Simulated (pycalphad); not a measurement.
An equivalent pycalphad script:

```python
from pycalphad import Database, equilibrium, calculate, variables as v
import numpy as np
db = Database('COST507.tdb')
comps = ['TI', 'MN', 'VA']
phases = ['ALPHA_TIMN', 'BCC_A2', 'BETA_TIMN', 'CBCC_A12', 'CUB_A13', 'FCC_A1', 'HCP_A3', 'LAVES_C14', 'LIQUID', 'MN3TI', 'MN4TI']
eq = equilibrium(db, comps, phases, {v.X('MN'): 0.0604, v.T: np.arange(2150, 499, -75), v.P: 101325, v.N: 1}, output=['HM', 'SM'])
```

Source of the numbers: pycalphad with the COST 507 light-alloy database (1999); pressure 1 atm. The data set is of 1999 and partly superseded. Amounts are mole fractions of atoms. Kinetics are ignored, which matters at the lower temperatures.

Results at three of the temperatures:

```
T = 1775.00 K, P = 101325 Pa, N = 1 mol of atoms
G = -108649 J/mol, H = 49252 J/mol, S = 88.96 J/(mol K)  (SER reference)
chemical potentials (J/mol): Ti -106354, Mn -144359
phase             fraction      x(Ti)      x(Mn)
BCC_A2              0.9980     0.9397     0.0603
LIQUID              0.0020     0.8723     0.1277
```

```
T = 1475.00 K, P = 101325 Pa, N = 1 mol of atoms
G = -82901 J/mol, H = 38968 J/mol, S = 82.62 J/(mol K)  (SER reference)
chemical potentials (J/mol): Ti -80898, Mn -114063
phase             fraction      x(Ti)      x(Mn)
BCC_A2              1.0000     0.9396     0.0604
```

```
T = 875.00 K, P = 101325 Pa, N = 1 mol of atoms
G = -38016 J/mol, H = 17796 J/mol, S = 63.79 J/(mol K)  (SER reference)
chemical potentials (J/mol): Ti -36901, Mn -55364
phase             fraction      x(Ti)      x(Mn)
HCP_A3              0.6031     0.9955     0.0045
BCC_A2              0.3969     0.8546     0.1454
```

Changes of the phase set, refined by bisection:

```json
[
 {"T (K)": "1863.4", "phases above": "liquid", "phases below": "bcc + liquid"},
 {"T (K)": "1774.7", "phases above": "bcc + liquid", "phases below": "bcc"},
 {"T (K)": "1026.8", "phases above": "bcc", "phases below": "bcc + hcp"},
 {"T (K)": "827.6", "phases above": "bcc + hcp", "phases below": "ALPHA_TIMN + hcp"}
]
```

Database names, with the compositions (at.%) that they take in these runs: ALPHA_TIMN: Ti 50 Mn 50. BCC_A2 is bcc; HCP_A3 is hcp.
